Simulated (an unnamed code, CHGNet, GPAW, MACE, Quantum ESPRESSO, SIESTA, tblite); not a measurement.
# GPAW runs on RbB5H5 (P2_1/c) (88 atoms), part 2 of 2

Wanted: GPAW inputs and outputs for RbB5H5 (P2_1/c) (88 atoms), checked against a plane-wave reference.

Program: GPAW 26.7.0; the method stands at each step. Banners, paths, timers and routine set-up lines are dropped from the logs unmarked, and long logs keep their key lines alone; longer cuts are marked.

So far. Step 3 (PBE, LCAO szp(dzp), h 0.2 Å): Against the first run (12 %), the force difference from the reference is 21 %, with 608 basis functions against 872: the smaller basis costs accuracy. Step 4 (PBE, LCAO sz(dzp), h 0.2 Å): Against the first run (12 %), the force difference from the reference is 35 %, with 264 basis functions against 872: the smaller basis costs accuracy.

### 5. PBE, LCAO dzp, h 0.28 Å

Method: Kohn-Sham DFT, PBE, PAW, atomic orbitals (dzp).

Contents of run.py:

```python
import numpy as np
from ase.io import read
from gpaw import GPAW, FermiDirac

atoms = read("structure.xyz")
atoms.calc = GPAW(
    mode="lcao",
    basis="dzp",
    h=0.28,
    xc="PBE",
    kpts={"size": (1, 1, 1), "gamma": True},
    occupations=FermiDirac(0.05),
    maxiter=200,
    symmetry={"point_group": False},
    txt="gpaw.txt",
)
energy = atoms.get_potential_energy(force_consistent=True)
forces = atoms.get_forces()
print(f"energy {energy:.6f} eV")
print("forces (eV/A)")
for i, (a, f) in enumerate(zip(atoms, forces)):
    print(f"{i:4d} {a.symbol:2s} {f[0]:10.5f} {f[1]:10.5f} {f[2]:10.5f}")
print(f"Fermi level {atoms.calc.get_fermi_level():.4f} eV")
for k in range(len(atoms.calc.get_ibz_k_points())):
    for s in range(atoms.calc.get_number_of_spins()):
        e = atoms.calc.get_eigenvalues(kpt=k, spin=s)
        n = np.searchsorted(e, atoms.calc.get_fermi_level())
        print(f"k {k} spin {s} levels about the Fermi level:", np.round(e[max(n - 6, 0):n], 4).tolist(), "|", np.round(e[n:n + 6], 4).tolist())
```

Contents of structure.xyz:

```xyz
88
Lattice="7.04230 0.00000 0.00000 0.00000 11.36880 0.00000 -6.08516 0.00000 13.16563" Properties=species:S:1:pos:R:3 pbc="T T T"
[... 88 atom lines left out: the same atoms as in the first run ...]
```

The run is started by

```sh
OMP_NUM_THREADS=1 python run.py > output.txt
```

Log:

```text
energy -381.761592 eV
forces (eV/A)
   0 Rb   -0.77767    1.78619   -0.84397
   1 Rb    0.71683    1.52838    0.93332
   2 Rb    1.13838   -2.56287    0.90530
   3 Rb   -1.28473   -2.69522   -1.09849
   4 Rb    1.22262    1.32925   -1.75919
   5 Rb   -1.32212    1.24832    1.69124
   6 Rb   -1.33713   -1.16551    1.18836
   7 Rb    1.16336   -1.14034   -1.56952
   8 B     2.78898    0.11348   -0.16231
   9 B    -3.51311   -2.57174    0.08760
  10 B    -2.73088   -1.80027   -0.40655
  11 B     1.89705   -2.59082    0.57888
[...]
83 H    -0.49739    1.37719   -0.76638
  84 H    -0.74806   -1.70215    0.71264
  85 H    -1.80078   -2.74781   -2.21937
  86 H    -1.92873    2.50304   -1.70949
  87 H    -1.40885   -1.18963    1.80572
Fermi level 2.7126 eV
k 0 spin 0 levels about the Fermi level: [0.8152, 1.0275, 1.2277, 1.2364, 1.3577, 1.3895] | [4.635, 4.7099, 4.7672, 4.8196, 4.8593, 4.9377]
```

gpaw.txt:

```text
Input parameters:
  mode=LCAO(),
  basis={'default': 'dzp'},
  h=0.28,
  kpts=MonkhorstPack(size=(1, 1, 1), gamma=True),
  maxiter=200,
  occupations=Occupations(name='fermi-dirac', width=0.05, fixmagmom=False),
  symmetry=Symmetry(point_group=False),
  xc=XC(name='PBE')
[... lines left out ...]
  Fermi-Dirac:
[... lines left out ...]
convergence criteria:
- Maximum [total energy] change in last 3 cyles: 0.0005 eV / valence electron
[... lines left out ...]
Converged in 10 steps
[... lines left out ...]
  Free energy:    -381.761592
[... lines left out ...]
Fermi level: 2.713
[... lines left out ...]
|          0 |       -25.263 |     2.000 |
|        ... |               |           |
|        108 |         0.703 |     2.000 |
|        109 |         0.801 |     2.000 |
[...]
|        123 |         5.138 |     0.000 |
|        ... |               |           |
|        143 |         7.602 |     0.000 |
Gap: 3.245 eV
Transition (v -> c):
  (s=0, k=0, n=115, [0.00, 0.00, 0.00]) -> (s=0, k=0, n=116, [0.00, 0.00, 0.00])
No difference between direct/indirect transitions
```

Compared with the plane-wave run:

```yaml
r_m_s_force_component: 2.334 eV/Å
r_m_s_difference_of_force_components: 762.6 meV/Å
longest_difference_of_force_vectors: 2938 meV/Å
force_difference_over_r_m_s_force: 37.44 %
slope_of_forces_against_the_reference_s: 1.086
correlation_of_force_components: 0.9481
spacing_of_highest_filled_and_lowest_empty_level: 3.245 eV
gap_difference: 0.0712 eV
energy_less_the_same_level_run_s: 178.4 meV/atom
r_m_s_force_difference_from_the_same_level_run: 738.4 meV/Å
```

This is a coarse setting, run to see what it loses.

Against the first run (12 %), the force difference from the reference is 37 %: the grid matters here.

The difference per atom is largest on H (1.8 eV/Å on average, against 0.38 on B). The forces add up to 5.4 eV/Å instead of zero, usually a sign of too coarse a grid.

### 6. The ladder

Differences are against the plane-wave reference, forces as r.m.s. over components; share is that over the reference's r.m.s. force, slope the least-squares factor from reference forces to these. Total energies of different programs have different zeros and aren't compared.

```csv
run,"Δ force, r.m.s. (meV/Å)",share (%),slope,Δ gap (eV),cores
reference,-,-,-,-,4
"GPAW PBE, LCAO dzp, h 0.2 Å",234,11.5,1.072,0.0695,1
"GPAW PBE, LCAO szp(dzp), h 0.2 Å (coarse)",433,21.3,1.090,0.163,1
"GPAW PBE, LCAO sz(dzp), h 0.2 Å (coarse)",710,34.8,1.141,0.310,1
"GPAW PBE, LCAO dzp, h 0.28 Å (coarse)",763,37.4,1.086,0.0712,1
```

Rows marked coarse were listed beforehand as settings not expected to be converged; some can still land near the reference.

Within one program, basis, potentials and functional, energies share a zero. Each run against its twin at the usual cutoff or grid and solver:

```csv
run,twin,Δ energy (meV/atom),"Δ force, r.m.s. (meV/Å)"
"GPAW PBE, LCAO dzp, h 0.28 Å","LCAO dzp, h 0.2 Å",178,738
```

### 7. Outcome

| Quantity | Value |
| --- | --- |
| nearest in forces | GPAW PBE, LCAO dzp, h 0.2 Å, 12 % |

In words: The PBE run in local orbitals, coarse settings apart, differs by 12 % (GPAW PBE, LCAO dzp, h 0.2 Å); basis, grid and potentials can all enter. Runs with settings chosen to be coarse differ by 21 % (GPAW PBE, LCAO szp(dzp), h 0.2 Å) to 37 % (GPAW PBE, LCAO dzp, h 0.28 Å), their programs' other errors included. GPAW PBE, LCAO sz(dzp), h 0.2 Å stiffens the forces by a factor of 1.14 while following their directions (correlation 0.963); the slopes of the 4 GPAW runs lie between 1.07 and 1.14. At the same functional, gaps differ from the reference's 3.17 eV by between +0.07 and +0.31 eV. These are spacings on the run's k-points, which needn't hold the band edges. The published positions, changed by the recipe (random displacements or longer bonds to H), lie far from the minimum at this level of theory. The reference's pressure of 2.3 GPa belongs to a cell and atoms that aren't relaxed at this level. The electronic-structure runs sample only Γ, in a cell whose shortest periodic width is 6 Å.

[Also dropped from logs without a mark: logging warnings of Python, and SIESTA's first energy breakdown and zero terms.]

[Logs are printed without paths, hosts, clocks, repeated set-up lines and the standing remarks that a program may print on its own settings, such as how far it seeks lower states.]

[Hosts, paths, dates, database ids (printed as entryN), source tags and the programs' standing remarks are cut or masked in the printed files.]

[This study's Quantum ESPRESSO runs used version 7.5.]
